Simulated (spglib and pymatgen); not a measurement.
Total pair distribution g(r) of the ideal crystal, all pairs weighted alike, broadened by a Gaussian of σ = 0.08 Å:

```csv
r (Å),g(r)
2.2,0.00
2.3,0.01
2.4,0.19
2.5,1.29
2.6,2.15
2.7,0.93
2.8,0.48
2.9,1.03
3.0,2.43
3.1,3.62
3.2,2.78
3.3,1.63
3.4,1.12
3.5,0.91
3.6,1.21
3.7,1.02
3.8,0.74
3.9,0.32
4.0,0.07
4.1,0.24
4.2,0.64
4.3,1.02
4.4,0.79
4.5,0.42
4.6,0.35
4.7,0.81
4.8,1.07
4.9,0.87
5.0,0.81
5.1,1.29
5.2,1.62
5.3,1.42
5.4,0.97
5.5,0.95
5.6,1.46
5.7,1.68
5.8,1.40
5.9,1.12
6.0,1.05
```

### Question
Pick the candidate that matches the pair distribution.
(A) Pr2Ru2O7, Fd-3m, origin choice 1 (No. 227), a = b = c = 10.5224 Å, α = β = γ = 90.00°
(B) Pr(P3Ru)4, Im-3 (No. 204), a = b = c = 8.0721 Å, α = β = γ = 90.00°
(C) PrRuO3, Pnma (No. 62), a = 5.9866 Å, b = 7.8523 Å, c = 5.3809 Å, α = β = γ = 90.00°
(D) Pr3(GeRu)2, Pbcm (No. 57), a = 5.7682 Å, b = 7.9821 Å, c = 13.7354 Å, α = β = γ = 90.00°

### Answer
D, Pr3(GeRu)2, Pbcm (No. 57), a = 5.7682 Å, b = 7.9821 Å, c = 13.7354 Å, α = β = γ = 90.00°

Other candidates: Pr2Ru2O7, DFT-relaxed, Materials Project mp-3430; PrRuO3, DFT-relaxed, Materials Project mp-20186; Pr(P3Ru)4, DFT-relaxed, Materials Project mp-4341.

Structure: Materials Project mp-1193872, relaxed with DFT. By spglib and pymatgen, symprec 0.01 Å.
